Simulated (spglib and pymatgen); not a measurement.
La3AlCoS7 in P6₃

Space group P6₃ (No. 173); a = b = 10.158 Å, c = 5.984 Å, α = β = 90.00°, γ = 120.00°

| atom | site | symmetry | x | y | z |
|---|---|---|---|---|---|
| La | 6c | 1 | 0.3710 | 0.2309 | 0.2427 |
| Al | 2b | 3.. | 0.3333 | 0.6667 | 0.1634 |
| Co | 2a | 3.. | 0.0000 | 0.0000 | 0.0270 |
| S | 6c | 1 | 0.0841 | 0.2200 | 0.2847 |
| S | 6c | 1 | 0.0995 | 0.5811 | 0.0196 |
| S | 2b | 3.. | 0.6667 | 0.3333 | 0.0330 |

The cell is strained by +2 % along [001]; perpendicular directions and fractional coordinates are kept.

Which space group has the crystal after this change?

Hexagonal, point group 6 (order 6, from 6), Pearson symbol hP24. (No energy is implied.) Sites in one of the equivalent settings:

Space group P6₃ (No. 173); a = b = 10.158 Å, c = 6.104 Å, α = β = 90.00°, γ = 120.00°

```csv
atom,site,symmetry,x,y,z
La,6c,1,0.3710,0.2309,0.2427
Al,2b,3..,0.3333,0.6667,0.1634
Co,2a,3..,0.0000,0.0000,0.0270
S,6c,1,0.0841,0.2200,0.2847
S,6c,1,0.0995,0.5811,0.0196
S,2b,3..,0.6667,0.3333,0.0330
```

Structure: Materials Project mp-1191125, relaxed with DFT. Analysis: spglib and pymatgen, 0.01 Å.
